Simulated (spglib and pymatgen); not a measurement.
Simulated powder pattern, Cu Kα1, λ = 1.54056 Å (kinematic, ideal powder, no thermal factors, no anomalous dispersion; the 14 strongest lines at most, above 1 %, up to 2θ = 90°):

```csv
2θ (°),I/Imax (%)
26.90,29
31.08,77
41.56,100
55.29,25
55.44,8.2
62.53,18
64.79,10
64.93,20
71.47,21
82.14,16
88.49,1.3
```

Question: Which structure gives this pattern?
A) Ta5Si3, I4/mcm (No. 140), a = b = 9.9648 Å, c = 5.0981 Å, α = β = γ = 90.00°
B) TaSe3, P2₁/m (No. 11), a = 10.3008 Å, b = 3.5072 Å, c = 15.8343 Å, α = γ = 90.00°, β = 108.86°
C) TaP, P-6m2 (No. 187), a = b = 3.3203 Å, c = 3.3120 Å, α = β = 90.00°, γ = 120.00°
D) Ta2Be17, R-3m, hexagonal axes (No. 166), a = b = 7.3549 Å, c = 10.7015 Å, α = β = 90.00°, γ = 120.00°

Answer: C, TaP, P-6m2 (No. 187), a = b = 3.3203 Å, c = 3.3120 Å, α = β = 90.00°, γ = 120.00°

Other candidates: Ta5Si3, DFT-relaxed, Materials Project mp-570287; Ta2Be17, DFT-relaxed, Materials Project mp-1189402; TaSe3, DFT-relaxed, Materials Project mp-1191680.

Coordinates from mp-1187244 of the Materials Project (computed, not measured). (spglib and pymatgen; tolerance 0.01 Å.)
